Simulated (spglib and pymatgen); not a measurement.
Space group Pna2₁ (No. 33); a = 5.899 Å, b = 25.498 Å, c = 5.732 Å, α = β = γ = 90.00°

| atom | site | symmetry | x | y | z |
|---|---|---|---|---|---|
| Pr | 4a | 1 | 0.0262 | 0.0903 | 0.7568 |
| Pr | 4a | 1 | 0.0245 | 0.4015 | 0.2559 |
| Si | 4a | 1 | 0.4438 | 0.2938 | 0.3369 |
| Si | 4a | 1 | 0.1163 | 0.2907 | 0.8345 |
| P | 4a | 1 | 0.3172 | 0.0024 | 0.4575 |
| P | 4a | 1 | 0.3153 | 0.0022 | 0.0606 |
| P | 4a | 1 | 0.0191 | 0.3716 | 0.7536 |
| P | 4a | 1 | 0.0283 | 0.1247 | 0.2541 |
| P | 4a | 1 | 0.0858 | 0.2837 | 0.2240 |
| P | 4a | 1 | 0.0222 | 0.7882 | 0.2260 |

Task: Which lines does a powder of this crystal give with Ag Kα radiation (λ = 0.560885 Å)?

Result: Simulated powder pattern, Ag Kα, λ = 0.560885 Å (kinematic, ideal powder, no thermal factors, no anomalous dispersion; the 30 strongest lines at most, above 1 %, up to 2θ = 30°):

```json
[
 {"2θ (°)": "2.52", "d (Å)": "12.749", "I/Imax (%)": "25", "hkl": "(020)"},
 {"2θ (°)": "5.04", "d (Å)": "6.375", "I/Imax (%)": "31", "hkl": "(040)"},
 {"2θ (°)": "7.57", "d (Å)": "4.250", "I/Imax (%)": "30", "hkl": "(060)"},
 {"2θ (°)": "8.22", "d (Å)": "3.913", "I/Imax (%)": "100", "hkl": "(121)"},
 {"2θ (°)": "9.31", "d (Å)": "3.455", "I/Imax (%)": "70", "hkl": "(141)"},
 {"2θ (°)": "10.91", "d (Å)": "2.950", "I/Imax (%)": "42", "hkl": "(200)"},
 {"2θ (°)": "11.23", "d (Å)": "2.866", "I/Imax (%)": "45", "hkl": "(002)"},
 {"2θ (°)": "12.03", "d (Å)": "2.677", "I/Imax (%)": "33", "hkl": "(240)"},
 {"2θ (°)": "12.32", "d (Å)": "2.614", "I/Imax (%)": "33", "hkl": "(042)"},
 {"2θ (°)": "12.63", "d (Å)": "2.550", "I/Imax (%)": "36", "hkl": "(0 10 0)"},
 {"2θ (°)": "12.78", "d (Å)": "2.519", "I/Imax (%)": "77", "hkl": "(181)"},
 {"2θ (°)": "13.29", "d (Å)": "2.423", "I/Imax (%)": "32", "hkl": "(260)"},
 {"2θ (°)": "13.56", "d (Å)": "2.376", "I/Imax (%)": "36", "hkl": "(062)"},
 {"2θ (°)": "14.87", "d (Å)": "2.167", "I/Imax (%)": "9.8", "hkl": "(1 10 1)"},
 {"2θ (°)": "15.68", "d (Å)": "2.055", "I/Imax (%)": "43", "hkl": "(202)"},
 {"2θ (°)": "16.48", "d (Å)": "1.956", "I/Imax (%)": "15", "hkl": "(242)"},
 {"2θ (°)": "16.72", "d (Å)": "1.929", "I/Imax (%)": "13", "hkl": "(2 10 0)"},
 {"2θ (°)": "16.93", "d (Å)": "1.905", "I/Imax (%)": "15", "hkl": "(0 10 2)+(013)"},
 {"2θ (°)": "17.09", "d (Å)": "1.888", "I/Imax (%)": "13", "hkl": "(1 12 1)"},
 {"2θ (°)": "17.43", "d (Å)": "1.850", "I/Imax (%)": "17", "hkl": "(262)"},
 {"2θ (°)": "17.53", "d (Å)": "1.841", "I/Imax (%)": "14", "hkl": "(321)"},
 {"2θ (°)": "17.93", "d (Å)": "1.799", "I/Imax (%)": "17", "hkl": "(123)"},
 {"2θ (°)": "18.47", "d (Å)": "1.748", "I/Imax (%)": "12", "hkl": "(143)+(351)"},
 {"2θ (°)": "19.39", "d (Å)": "1.665", "I/Imax (%)": "28", "hkl": "(1 14 1)"},
 {"2θ (°)": "20.11", "d (Å)": "1.606", "I/Imax (%)": "19", "hkl": "(381)"},
 {"2θ (°)": "20.19", "d (Å)": "1.600", "I/Imax (%)": "24", "hkl": "(2 10 2)+(213)"},
 {"2θ (°)": "20.46", "d (Å)": "1.579", "I/Imax (%)": "26", "hkl": "(183)"},
 {"2θ (°)": "24.17", "d (Å)": "1.339", "I/Imax (%)": "12", "hkl": "(1 18 1)"},
 {"2θ (°)": "25.18", "d (Å)": "1.287", "I/Imax (%)": "11", "hkl": "(1 14 3)"},
 {"2θ (°)": "26.28", "d (Å)": "1.234", "I/Imax (%)": "11", "hkl": "(264)+(472)"}
]
```

The structure is the DFT-relaxed one (GGA, GGA+U or r2SCAN) of Materials Project entry mp-1200190. Analysis: spglib and pymatgen, 0.01 Å.
